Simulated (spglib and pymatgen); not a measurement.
Simulated powder pattern, Fe Kα, λ = 1.93735 Å (kinematic, ideal powder, no thermal factors, no anomalous dispersion; the 14 strongest lines at most, above 1 %, up to 2θ = 90°):

| 2θ (°) | I/Imax (%) |
|---|---|
| 26.27 | 6.4 |
| 26.70 | 4.6 |
| 35.32 | 22 |
| 39.85 | 15 |
| 46.62 | 38 |
| 47.40 | 100 |
| 49.13 | 9.2 |
| 55.00 | 5.6 |
| 58.31 | 25 |
| 63.61 | 28 |
| 70.66 | 6.5 |
| 78.34 | 18 |
| 87.68 | 8.5 |
| 88.26 | 20 |

**Question.** To which candidate does the pattern belong?
A. Dy2(B2Rh3)3, P6/mmm (No. 191), a = b = 5.5650 Å, c = 8.5264 Å, α = β = 90.00°, γ = 120.00°
B. Dy4Ge6Rh7, Im-3m (No. 229), a = b = c = 8.3448 Å, α = β = γ = 90.00°
C. Dy2Si5Rh3, Ibam (No. 72), a = 9.8923 Å, b = 11.6191 Å, c = 5.7609 Å, α = β = γ = 90.00°

**Answer.** A, Dy2(B2Rh3)3, P6/mmm (No. 191), a = b = 5.5650 Å, c = 8.5264 Å, α = β = 90.00°, γ = 120.00°

Other candidates: Dy2Si5Rh3, DFT-relaxed, Materials Project mp-14245; Dy4Ge6Rh7, DFT-relaxed, Materials Project mp-1181515.

Coordinates from mp-1225361 of the Materials Project (computed, not measured). By spglib and pymatgen, symprec 0.01 Å.
